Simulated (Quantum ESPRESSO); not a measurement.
# ZnS/Si(110) interfaces: a series in the in-plane cubic lattice constant, part 4 of 11

Aim: how the results for ZnS/Si(110) interfaces change with the in-plane cubic lattice constant.

Quantum ESPRESSO 7.5; plane-wave DFT, LDA, GBRV ultrasoft pseudopotentials.

So far. Step 5 (Relaxing cell and ions, 5.312 Å):  The last row is no step: it is a fresh SCF in the final cell with a new plane-wave basis, +0 meV from the row before.

### Step 6. Self-consistent run, 5.312 Å

The input, m0.bulk.in:

```
&control
  prefix = 'm0.bulk'
  outdir = './out'
  pseudo_dir = './pseudo'
  calculation = 'scf'
  tprnfor = .true.
/
&system
  ibrav = 0
  nat = 4
  ntyp = 1
  ecutwfc = 40
  ecutrho = 200
  occupations = 'smearing'
  smearing = 'fd'
  degauss = 0.002
  nbnd = 12
/
&electrons
  conv_thr = 1e-09
  mixing_beta = 0.4
  electron_maxstep = 120
/
ATOMIC_SPECIES
  Si  28.0850  si_lda_v1.uspp.F.UPF
CELL_PARAMETERS angstrom
  5.31200000000000 0.00000000000000 0.00000000000000
  0.00000000000000 3.75615122200000 0.00000000000000
  0.00000000000000 0.00000000000000 3.87268397700000
ATOMIC_POSITIONS crystal
  Si  -0.002384449000 0.000000000000 0.000000000000
  Si  0.252384449900 0.500000000000 0.000000000000
  Si  0.497615548600 0.500000000000 0.500000000000
  Si  0.752384450500 0.000000000000 0.500000000000
K_POINTS automatic
  6 8 8 0 0 0
```

Started as:

```bash
> OMP_NUM_THREADS=1 mpirun -n 4 pw.x -nk 4 -in m0.bulk.in > m0.bulk.out
```

Output:

```text
[banner, memory and clock lines left out]
Program PWSCF v.7.5 starts
[citation notice left out]

[...]
Message from routine setup:
[...]
bravais-lattice index     =            0
     lattice parameter (alat)  =      10.0382  a.u.
     unit-cell volume          =     521.4465 (a.u.)^3
     number of atoms/cell      =            4
     number of atomic types    =            1
     number of electrons       =        16.00
     number of Kohn-Sham states=           12
     kinetic-energy cutoff     =      40.0000  Ry
     charge density cutoff     =     200.0000  Ry
     scf convergence threshold =      1.0E-09
     mixing beta               =       0.4000
     number of iterations used =            8  plain     mixing
     Exchange-correlation= SLA  PZ   NOGX NOGC
                           (   1   1   0   0   0   0   0)

[...]
PseudoPot. # 1 for Si read from file:
     ./pseudo/si_lda_v1.uspp.F.UPF
     Pseudo is Ultrasoft + core correction, Zval =  4.0
     Generated by new atomic code, or converted to UPF format
     Using radial grid of  899 points,  6 beta functions with:
                l(1) =   0
                l(2) =   0
                l(3) =   1
                l(4) =   1
                l(5) =   2
                l(6) =   2
     Q(r) pseudized with  8 coefficients,  rinner =    0.900   0.900   0.900
                                                       0.900   0.900

     atomic species   valence    mass     pseudopotential
     Si                4.00    28.08500     Si( 1.00)

      4 Sym. Ops. (no inversion) found

[...]
number of k points=   100  Fermi-Dirac smearing, width (Ry)=  0.0020

     Number of k-points >= 100: set verbosity='high' to print them.

     Dense  grid:    24867 G-vectors     FFT dimensions: (  45,  32,  36)

     Smooth grid:    17805 G-vectors     FFT dimensions: (  45,  30,  30)

     Initial potential from superposition of free atoms

     starting charge      15.9976, renormalised to      16.0000
     Starting wfcs are   16 randomized atomic wfcs

     per-process dynamical memory:    29.8 Mb

     Self-consistent Calculation

     iteration #  1     ecut=    40.00 Ry     beta= 0.40
     Davidson diagonalization with overlap
     ethr =  1.00E-02,  avg # of iterations =  3.4

     Threshold (ethr) on eigenvalues was too large:
     Diagonalizing with lowered threshold

     Davidson diagonalization with overlap
     ethr =  7.23E-04,  avg # of iterations =  1.5

     total energy              =     -38.52433433 Ry
     estimated scf accuracy    <       0.12303573 Ry

     iteration #  2     ecut=    40.00 Ry     beta= 0.40
[...]
total energy              =     -38.51602533 Ry
     estimated scf accuracy    <       0.03232025 Ry

     iteration #  3     ecut=    40.00 Ry     beta= 0.40
[...]
total energy              =     -38.51861272 Ry
     estimated scf accuracy    <       0.00065315 Ry

     iteration #  4     ecut=    40.00 Ry     beta= 0.40
[...]
total energy              =     -38.51889094 Ry
     estimated scf accuracy    <       0.00009944 Ry

     iteration #  5     ecut=    40.00 Ry     beta= 0.40
[...]
total energy              =     -38.51891368 Ry
     estimated scf accuracy    <       0.00000071 Ry

     iteration #  6     ecut=    40.00 Ry     beta= 0.40
[...]
total energy              =     -38.51891616 Ry
     estimated scf accuracy    <       0.00000076 Ry

     iteration #  7     ecut=    40.00 Ry     beta= 0.40
[...]
total energy              =     -38.51891626 Ry
     estimated scf accuracy    <       0.00000001 Ry

     iteration #  8     ecut=    40.00 Ry     beta= 0.40
[...]
End of self-consistent calculation

     Number of k-points >= 100: set verbosity='high' to print the bands.

     the Fermi energy is     6.5549 ev

!    total energy              =     -38.51891626 Ry
     estimated scf accuracy    <          5.3E-10 Ry
     smearing contrib. (-TS)   =      -0.00001518 Ry
     internal energy E=F+TS    =     -38.51890109 Ry

     The total energy is F=E-TS. E is the sum of the following terms:
     one-electron contribution =      10.64265221 Ry
     hartree contribution      =       2.16609773 Ry
     xc contribution           =     -17.32812487 Ry
     ewald contribution        =     -33.99952616 Ry

     convergence has been achieved in   8 iterations

     Forces acting on atoms (cartesian axes, Ry/au):

     atom    1 type  1   force =     0.00071168    0.00000000    0.00000000
     atom    2 type  1   force =    -0.00071216    0.00000000    0.00000000
     atom    3 type  1   force =     0.00071590    0.00000000    0.00000000
     atom    4 type  1   force =    -0.00071542    0.00000000    0.00000000

     Total force =     0.001428     Total SCF correction =     0.000006

[...]
```

It took 12 s on 4 MPI ranks of Arm Neoverse V1, shared host; peak memory 0.32 GiB; 49 s of CPU time.

This step gave:

| Quantity | Value |
| --- | --- |
| free energy | -524.0766 eV |
| energy at zero smearing | -524.0765 eV |
| Fermi energy | 6.555 eV |
| valence top, on the run's zero | 6.512 eV |
| conduction bottom, on the run's zero | 6.611 eV |
| gap by band count | 0.09972 eV |

### Step 7. Electrostatic potential, 5.312 Å

The input, m0.bulk.pot.in:

```
&inputpp
  prefix = 'm0.bulk'
  outdir = './out'
  filplot = 'm0.bulk.pot.dat'
  plot_num = 11
/
```

Started as:

```bash
> OMP_NUM_THREADS=1 mpirun -n 4 pp.x -in m0.bulk.pot.in > m0.bulk.pot.out
```

Output:

```text
[banner, memory and clock lines left out]
Program POST-PROC v.7.5 starts

          URL

     ./out/m0.bulk.save/

     IMPORTANT: XC functional enforced from input :
     Exchange-correlation= PZ
                           (   1   1   0   0   0   0   0)
     Any further DFT definition will be discarded
     Please, verify this is what you really want

     Calling punch_plot, plot_num =  11
     Writing data to file  m0.bulk.pot.dat
     Message from routine chdens:
     namelist plot not found or invalid, exiting
```

Run time: 0.73 s. Hardware: 4 MPI ranks; peak memory 0.09 GiB.

Electrostatic potential energy of an electron; zero at the highest filled level of the SCF mesh. The potential energy, planar mean by z:

| z (Å) | potential energy, planar mean (eV) |
| --- | --- |
| 0.00 | -9.98 |
| 0.22 | -8.85 |
| 0.32 | -7.55 |
| 0.54 | -4.28 |
| 0.75 | -1.59 |
| 0.86 | -0.904 |
| 1.08 | -0.904 |
| 1.29 | -2.76 |
| 1.40 | -4.28 |
| 1.61 | -7.55 |
| 1.83 | -9.69 |
| 1.94 | -9.98 |
| 2.15 | -8.85 |
| 2.37 | -5.95 |
| 2.47 | -4.28 |
| 2.69 | -1.59 |
| 2.90 | -0.687 |
| 3.01 | -0.904 |
| 3.23 | -2.76 |
| 3.44 | -5.95 |
| 3.55 | -7.55 |
| 3.77 | -9.69 |

[end of part 4 of 11]

[Logs are printed without paths, hosts, clocks, repeated set-up lines and the standing remarks that a program may print on its own settings, such as how far it seeks lower states.]

[Hosts, paths, dates, database ids (printed as entryN), source tags and the programs' standing remarks are cut or masked in the printed files.]

[Maps of the electrostatic potential energy from the unnamed code leave out the sawtooth potential of an applied field or a dipole correction, so their vacuum need not be flat; planar profiles and work functions include it.]
